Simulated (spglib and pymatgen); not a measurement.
**Na₅SrTaP₄: one structure**

```cif
data_Na20P16Sr4Ta4
_chemical_formula_sum 'Na20 Sr4 Ta4 P16'
_space_group_name_H-M_alt 'Cc'
_space_group_IT_number 9
_space_group_name_Hall 'C -2yc'
_cell_length_a 9.29093
_cell_length_b 16.05662
_cell_length_c 7.34802
_cell_angle_alpha 90.000
_cell_angle_beta 90.125
_cell_angle_gamma 90.000
loop_
_atom_site_label
_atom_site_type_symbol
_atom_site_symmetry_multiplicity
_atom_site_Wyckoff_symbol
_atom_site_fract_x
_atom_site_fract_y
_atom_site_fract_z
_atom_site_occupancy
Na1 Na 4 a 0.00610 0.53290 0.11210 1
Na2 Na 4 a 0.20290 0.73140 0.11150 1
Na3 Na 4 a 0.49530 0.64000 0.27920 1
Na4 Na 4 a 0.27850 0.43160 0.29580 1
Na5 Na 4 a 0.21900 0.07090 0.77030 1
Sr1 Sr 4 a 0.29790 0.23510 0.10780 1
Ta1 Ta 4 a 0.49680 0.16460 0.50150 1
P1 P 4 a 0.00150 0.19310 0.89700 1
P2 P 4 a 0.28750 0.09600 0.39240 1
P3 P 4 a 0.21190 0.59700 0.40370 1
P4 P 4 a 0.00270 0.33190 0.32590 1
```

### Question
Which lines does a powder of this crystal give with Cu Kα radiation (λ = 1.54184 Å)?

### Answer
Simulated powder pattern, Cu Kα, λ = 1.54184 Å (kinematic, ideal powder, no thermal factors, no anomalous dispersion; the 30 strongest lines at most, above 1 %, up to 2θ = 90°):

```csv
2θ (°),d (Å),I/Imax (%),hkl
11.00,8.042,89,(110)
11.02,8.028,97,(020)
16.33,5.430,100,(-1 1 1)
16.35,5.420,99,(021)+(111)
19.11,4.645,11,(200)
19.14,4.638,51,(130)
24.22,3.674,13,(002)
25.23,3.530,13,(-2 2 1)
26.68,3.341,20,(022)
26.70,3.339,14,(112)
29.41,3.037,17,(240)
31.04,2.881,16,(-1 3 2)
31.07,2.878,35,(132)+(202)
31.82,2.812,31,(-3 1 1)
31.87,2.808,25,(-2 4 1)
31.87,2.808,34,(311)
31.90,2.806,45,(-1 5 1)+(241)
31.91,2.805,30,(151)
32.99,2.715,15,(-2 2 2)
33.05,2.710,19,(042)
33.06,2.710,22,(222)
38.40,2.344,24,(-1 1 3)
38.43,2.343,23,(023)+(-2 4 2)
38.44,2.342,10,(113)
38.77,2.323,28,(400)
38.84,2.319,59,(260)
43.21,2.094,12,(-2 2 3)
43.29,2.090,11,(223)
47.73,1.905,24,(153)+(313)
59.83,1.546,10,(390)
```

The structure is the DFT-relaxed one (GGA, GGA+U or r2SCAN) of Materials Project entry mp-1220774. Worked out with spglib and pymatgen to 0.01 Å.
